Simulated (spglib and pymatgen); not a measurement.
# CsRb3: a form to analyse

CsRb3: cubic, a = 7.3920 Å, b = 7.3920 Å, c = 7.3920 Å, α = 90.00°, β = 90.00°, γ = 90.00°.

Q: Compute d for (0 -1 3) and (-1 2 1) and their interplanar angle.

A: d(0 -1 3) = 2.338 Å, d(-1 2 1) = 3.018 Å, angle between normals 82.6°; both lie in the zone [-7 -3 -1].

Q: Give the spacings of the planes (-2 2 1) and (0 -1 2) and the angle between them.

A: d(-2 2 1) = 2.464 Å, d(0 -1 2) = 3.306 Å, angle between normals 90.0°; both lie in the zone [542].

Q: Give the spacings of the planes (-2 3 2) and (0 1 -1) and the angle between them.

A: d(-2 3 2) = 1.793 Å, d(0 1 -1) = 5.227 Å, angle between normals 80.1°; both lie in the zone [-5 -2 -2].

Structure: Materials Project mp-1183945, relaxed with DFT. Analysis: spglib and pymatgen, 0.01 Å.
